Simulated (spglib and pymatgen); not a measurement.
## Ba5Hf4S13: a form to analyse

The cell below is in an arbitrary setting: basis, origin, orientation and order of atoms are not standard.

```yaml
crystal:
  lattice:
    - [-0.52959, 2.59223, -4.24743]
    - [4.28601, -17.70686, -14.28877]
    - [4.14633, -38.66991, -24.11748]
  atoms:
    - { symbol: Ba, position: [0.78027, 0.56564, 0.02552] }
    - { symbol: Ba, position: [0.78027, 0.56564, 0.81452] }
    - { symbol: Ba, position: [0.78027, 0.56564, 0.92202] }
    - { symbol: Ba, position: [0.78027, 0.56564, 0.70702] }
    - { symbol: Ba, position: [0.78027, 0.56564, 0.60352] }
    - { symbol: Hf, position: [0.78027, 0.56564, 0.48072] }
    - { symbol: Hf, position: [0.78027, 0.56564, 0.25922] }
    - { symbol: Hf, position: [0.78027, 0.56564, 0.36982] }
    - { symbol: Hf, position: [0.78027, 0.56564, 0.14832] }
    - { symbol: S, position: [0.78027, 0.56564, 0.09402] }
    - { symbol: S, position: [0.28027, 0.56564, 0.25972] }
    - { symbol: S, position: [0.28027, 0.56564, 0.36932] }
    - { symbol: S, position: [0.78027, 0.56564, 0.42432] }
    - { symbol: S, position: [0.28027, 0.56564, 0.75972] }
    - { symbol: S, position: [0.28027, 0.56564, 0.97792] }
    - { symbol: S, position: [0.78027, 0.56564, 0.53502] }
    - { symbol: S, position: [0.28027, 0.56564, 0.15112] }
    - { symbol: S, position: [0.28027, 0.56564, 0.65112] }
    - { symbol: S, position: [0.28027, 0.56564, 0.47792] }
    - { symbol: S, position: [0.28027, 0.56564, 0.86932] }
    - { symbol: S, position: [0.78027, 0.56564, 0.31452] }
    - { symbol: S, position: [0.78027, 0.56564, 0.20472] }
```

### Question
What is the symmetry of this crystal? Give space group, standard cell and sites.

### Answer
Tetragonal, point group 4/mmm, Pearson symbol tI44; the primitive cell holds 22 atoms. Sites, in one of the equivalent choices of origin:

Space group I4/mmm (No. 139); a = 5.0041 Å, b = 5.0041 Å, c = 45.7625 Å, α = 90.00°, β = 90.00°, γ = 90.00°

```json
[
 {"atom": "Ba", "site": "4e", "symmetry": "4mm", "x": "0.0000", "y": "0.0000", "z": "0.2890"},
 {"atom": "Ba", "site": "4e", "symmetry": "4mm", "x": "0.0000", "y": "0.0000", "z": "0.3925"},
 {"atom": "Ba", "site": "2b", "symmetry": "4/mmm", "x": "0.0000", "y": "0.0000", "z": "0.5000"},
 {"atom": "Hf", "site": "4e", "symmetry": "4mm", "x": "0.0000", "y": "0.0000", "z": "0.1662"},
 {"atom": "Hf", "site": "4e", "symmetry": "4mm", "x": "0.0000", "y": "0.0000", "z": "0.0553"},
 {"atom": "S", "site": "4e", "symmetry": "4mm", "x": "0.0000", "y": "0.0000", "z": "0.1098"},
 {"atom": "S", "site": "8g", "symmetry": "2mm.", "x": "0.0000", "y": "0.5000", "z": "0.1634"},
 {"atom": "S", "site": "8g", "symmetry": "2mm.", "x": "0.0000", "y": "0.5000", "z": "0.0548"},
 {"atom": "S", "site": "4e", "symmetry": "4mm", "x": "0.0000", "y": "0.0000", "z": "0.2205"},
 {"atom": "S", "site": "2a", "symmetry": "4/mmm", "x": "0.0000", "y": "0.0000", "z": "0.0000"}
]
```

The structure is the DFT-relaxed one (GGA, GGA+U or r2SCAN) of Materials Project entry mp-557032. (spglib and pymatgen; tolerance 0.01 Å.)
